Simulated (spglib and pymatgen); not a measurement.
**Li(Co3P2)2: one structure**

An unreduced description of a crystal follows.

```yaml
crystal:
  lattice:
    - [6.48015, 0.00000, 0.00000]
    - [0.00000, 0.00000, -3.31200]
    - [-3.24008, 5.61197, 3.31200]
  atoms:
    - { symbol: Co, position: [0.01655, 0.74796, 0.36944] }
    - { symbol: Co, position: [0.61802, 0.74796, 0.36944] }
    - { symbol: Co, position: [0.95340, 0.52018, 0.64166] }
    - { symbol: Co, position: [0.61802, 0.34943, 0.97091] }
    - { symbol: Co, position: [0.34580, 0.91258, 0.03407] }
    - { symbol: Co, position: [0.95340, 0.91258, 0.03407] }
    - { symbol: Li, position: [0.41753, 0.44845, 0.56993] }
    - { symbol: P, position: [0.23557, 0.58453, 0.20601] }
    - { symbol: P, position: [0.78145, 0.13041, 0.75189] }
    - { symbol: P, position: [0.75087, 0.11512, 0.23660] }
    - { symbol: P, position: [0.23557, 0.13041, 0.75189] }
```

Problem. Determine the space group and list the independent atoms.

Solution. Hexagonal, point group -6m2, Pearson symbol hP11; the primitive cell holds 11 atoms. Sites, in one of the equivalent choices of origin:

Space group P-6m2 (No. 187); a = b = 6.480 Å, c = 3.312 Å, α = β = 90.00°, γ = 120.00°

```csv
atom,site,symmetry,x,y,z
Li,1a,-6m2,0.0000,0.0000,0.0000
Co,3k,mm2,0.2005,0.4010,0.5000
Co,3j,mm2,0.5359,0.0717,0.0000
P,3k,mm2,0.3639,0.1820,0.5000
P,1c,-6m2,0.3333,0.6667,0.0000
```

Coordinates from mp-8864 of the Materials Project (computed, not measured). Analysis: spglib and pymatgen, 0.01 Å.
